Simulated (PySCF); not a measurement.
Gas-phase reaction: 2 c-Si₃H₆ = 2 SiH + i-Si₄H₁₀

Method: PySCF energies plus ideal-gas RRHO corrections (1 bar). † marks an energy on the PBE0/def2-TZVP geometry and frequencies. Open shells (unrestricted): SiH (multiplicity 2); the rest are closed-shell singlets. Spin-orbit splitting is ignored; it lowers the true energy and changes the entropy of SiH. c-Si₃H₆: computed as isolated molecules; such fragments, hydroxides, amides, oligomers or adducts are transient or little studied in the gas.

HF/def2-TZVP† gives ΔH°(298 K) = 201 kJ.

Q: What do PBE0/def2-SVP†, PBE/def2-TZVP†, r2SCAN/def2-TZVP† give?

A: PBE0/def2-SVP†: 392 kJ; PBE/def2-TZVP†: 405 kJ; r2SCAN/def2-TZVP†: 411 kJ. For scale, ΔH°(298 K) is 201 kJ at this level, 360 kJ at ωB97M-V/def2-TZVP†, and runs from 188 to 490 kJ over the 17 levels computed.
